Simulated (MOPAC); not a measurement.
Input for MOPAC: AM1 on BeF+, 2S+1 = 1, a point of a bond scan (R = 1.400 Å). Charge +1.

```
AM1 1SCF PRECISE CHARGE=1 THREADS=1
BeF

Be     0.00000000 1     0.00000000 1     0.00000000 1
F      0.00000000 1     0.00000000 1     1.39951400 1
```

Output:

```
*******************************************************************************
 **                                                                           **
 **                              MOPAC v23.2.5                                **
 **                                                                           **
 *******************************************************************************
 ** MOPAC's Digital Object Identifier: https://doi.org/10.5281/zenodo.6511958 **
 **                                                                           **
 ** Please cite the open-source release paper for use of this MOPAC version:  **
 ** J. E. Moussa and J. J. P. Stewart (2026)                                  **
 ** MOPAC: An open-source semiempirical molecular orbital program             **
 ** J. Open Source Softw., 11(119), 8025, https://doi.org/10.21105/joss.08025 **
 *******************************************************************************

                              AM1 CALCULATION RESULTS

 *******************************************************************************
 *  AM1        - The AM1 Hamiltonian to be used
 *
 *
 *
 *                 CHARGE ON SYSTEM = +1
 *
 *
 *
 *  PRECISE    - TIGHTER CRITERIA TO BE USED
 *  1SCF       - DO 1 SCF AND THEN STOP
 *  THREADS=1  - MULTI-THREADING NOT USED
 *  T=         - A TIME OF 172800.0 SECONDS REQUESTED
 *  DUMP=N     - RESTART FILE WRITTEN EVERY 7200.0 SECONDS REQUESTED
 *******************************************************************************
AM1 1SCF PRECISE CHARGE=1 THREADS=1
 BeF

   ATOM   CHEMICAL          X               Y               Z
  NUMBER   SYMBOL      (ANGSTROMS)     (ANGSTROMS)     (ANGSTROMS)

     1      Be          0.00000000  *   0.00000000  *   0.00000000  *
     2       F          0.00000000  *   0.00000000  *   1.39951400  *



          CARTESIAN COORDINATES

    NO.       ATOM           X           Y           Z

     1        Be          0.0000      0.0000      0.0000
     2         F          0.0000      0.0000      1.3995

 Be: (AM1): J. J. P. STEWART, J. MOL. MOD., 10, 155-164 (2004)
  F: (AM1): M.J.S. DEWAR AND E. G. ZOEBISCH, THEOCHEM, 180, 1 (1988).

           Empirical Formula: Be F  =     2 atoms



      MOLECULAR POINT GROUP   :   C*v


      RHF CALCULATION, NO. OF DOUBLY OCCUPIED LEVELS = 4


 -------------------------------------------------------------------------------
 AM1 1SCF PRECISE CHARGE=1 THREADS=1
 BeF



     1SCF WAS SPECIFIED, SO BFGS WAS NOT USED
     SCF FIELD WAS ACHIEVED


                              AM1 CALCULATION
                                                       MOPAC v23.2.5 Linux




          FINAL HEAT OF FORMATION =        166.90955 KCAL/MOL =     698.34958 KJ/MOL


          COSMO AREA              =         67.43 SQUARE ANGSTROMS
          COSMO VOLUME            =         50.69 CUBIC ANGSTROMS

          IONIZATION POTENTIAL    =         20.870295 EV
          HOMO LUMO ENERGIES (EV) =        -20.870 -8.901
          NO. OF FILLED LEVELS    =          4
          MOLECULAR WEIGHT        =         28.0106         POINT GROUP:  C*v

          MOLECULAR DIMENSIONS (Angstroms)

            Atom       Atom       Distance
            F     2   Be     1     1.39951
            F     2   Be     1     0.00000
           Be     1    F     2     0.00000


          SCF CALCULATIONS        =          1





   ATOM   CHEMICAL          X               Y               Z
  NUMBER   SYMBOL      (ANGSTROMS)     (ANGSTROMS)     (ANGSTROMS)

     1      Be          0.00000000  *   0.00000000  *   0.00000000  *
     2       F          0.00000000  *   0.00000000  *   1.39951400  *

                             CARTESIAN COORDINATES

   1   Be        0.000000000     0.000000000     0.000000000
   2    F        0.000000000     0.000000000     1.399514000


           Empirical Formula: Be F  =     2 atoms



      MOLECULAR POINT GROUP   :   C*v


                  EIGENVALUES
 -54.57400 -20.96746 -20.87030 -20.87030  -8.90115  -5.95461  -5.95461  -2.23186


              NET ATOMIC CHARGES AND DIPOLE CONTRIBUTIONS

  ATOM NO.   TYPE          CHARGE      No. of ELECS.   s-Pop       p-Pop
    1         Be           1.248471        0.7515     0.13863     0.61290
    2          F          -0.248471        7.2485     1.81584     5.43263
 DIPOLE           X         Y         Z       TOTAL
 POINT-CHG.     0.000     0.000    -6.230     6.230
 HYBRID         0.000    -0.000    -1.461     1.461
 SUM            0.000    -0.000    -7.691     7.691


          ATOMIC ORBITAL ELECTRON POPULATIONS

     Atom    s        px        py        pz
    1 Be   0.13863   0.23103   0.23103   0.15085
    2  F   1.81584   1.76897   1.76897   1.89468

 **********************
 *                    *
 * JOB ENDED NORMALLY *
 *                    *
 **********************




 == MOPAC DONE ==
```

The run finished.

Cost: around 0.020 core-seconds (rough).
